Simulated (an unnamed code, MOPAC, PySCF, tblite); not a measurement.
Breaking a bond: SH, doublet.

GFN2-xTB, 300 K electronic temperature (tblite); FCI = full CI/cc-pVDZ, frozen core run with the unnamed code; UHF/cc-pVDZ (unnamed code); UMP2 = MP2 on UHF/cc-pVDZ, frozen core run with the unnamed code; UCCSD = CCSD on UHF/cc-pVDZ, frozen core run with the unnamed code; UCCSD(T) = CCSD(T) on UHF/cc-pVDZ, frozen core (unnamed code); CASSCF(7,5)/cc-pVDZ (unnamed code); MRCISD+Q = FIC MRCISD+Q on CASSCF(7,5)/cc-pVDZ, frozen core (unnamed code); NEVPT2 = SC NEVPT2 on CASSCF(7,5)/cc-pVDZ, frozen core in the unnamed code; NEVPT4(SD) = unnamed code with FIC NEVPT4(SD) on CASSCF(7,5)/cc-pVDZ, frozen core; UCCSDT = CCSDT on UHF/cc-pVDZ, frozen core run with the unnamed code; UCCSDT(Q) = CCSDT(Q) on UHF/cc-pVDZ, frozen core run with the unnamed code; UKS-B3LYP = unnamed code with unrestricted B3LYP/cc-pVDZ; UKS-CAM-B3LYP = unrestricted CAM-B3LYP/cc-pVDZ in the unnamed code; UKS-PBE = unrestricted PBE/cc-pVDZ (unnamed code); PM3, unrestricted, heats of formation (MOPAC); UKS-B3LYP/6-31G* = PySCF with unrestricted B3LYP/6-31G*, spherical d; UKS-B3LYP/3-21G = unrestricted B3LYP/3-21G run with PySCF 2.14.0; UKS-B3LYP/LANL2DZ = unrestricted B3LYP/LANL2DZ, with its core potentials past Ne in PySCF 2.14.0; UKS-B3LYP/6-311+G** = unrestricted B3LYP/6-311+G**, spherical d (PySCF).

Minimum and curvature come from a quartic fit to the scan points round the minimum, the wavenumber from the most abundant isotopes. The energy at the longest distance isn't given for restricted levels, nor where a curve turns over.

```tsv
method	R at the minimum / Å	force constant / mdyn Å⁻¹	E(4.74 Å) − E(min) / eV	harmonic wavenumber / cm⁻¹
GFN2-xTB	1.330	3.45	4.338	2450
FCI	1.359	4.15	3.406	2680
UHF	1.344	4.63	2.527	2840
UMP2	1.352	4.41	3.298	2770
UCCSD	1.357	4.22	3.369	2710
UCCSD(T)	1.359	4.17	3.399	2690
CASSCF(7,5)	1.368	3.85	3.040	2590
MRCISD+Q	1.359	4.15	3.391	2680
NEVPT2	1.363	4.06	3.336	2660
NEVPT4(SD)	1.359	4.13	3.386	2680
UCCSDT	1.359	4.15	3.402	2690
UCCSDT(Q)	1.359	4.15	3.404	2680
UKS-B3LYP	1.363	4.01	3.704	2640
UKS-CAM-B3LYP	1.359	4.17	3.692	2690
UKS-PBE	1.372	3.89	3.718	2600
PM3	1.297	1.76	3.510	1750
UKS-B3LYP/6-31G*	1.355	4.09	4.047	2660
UKS-B3LYP/3-21G	1.382	3.41	3.330	2430
UKS-B3LYP/LANL2DZ	1.389	3.49	3.282	2460
UKS-B3LYP/6-311+G**	1.353	4.05	3.743	2650
```

The scan ran from 1.03 to 5.33 Å; beyond the distances shown full CI changes its symmetry label. The unrestricted determinant behind UHF, UMP2, UCCSD, UCCSD(T), UCCSDT, UCCSDT(Q) is spin-contaminated at 1.82 to 4.74 Å (<S²> up to 1.8, against 0.75 for a pure doublet). The unrestricted determinant behind UKS-B3LYP, UKS-CAM-B3LYP, UKS-PBE, UKS-B3LYP/6-31G*, UKS-B3LYP/3-21G, UKS-B3LYP/6-311+G** is spin-contaminated at 2.25 to 4.74 Å (<S²> up to 1.8, against 0.75 for a pure doublet). The unrestricted determinant behind UKS-B3LYP/LANL2DZ is spin-contaminated at 2.25 to 4.74 Å (<S²> up to 1.7, against 0.75 for a pure doublet).
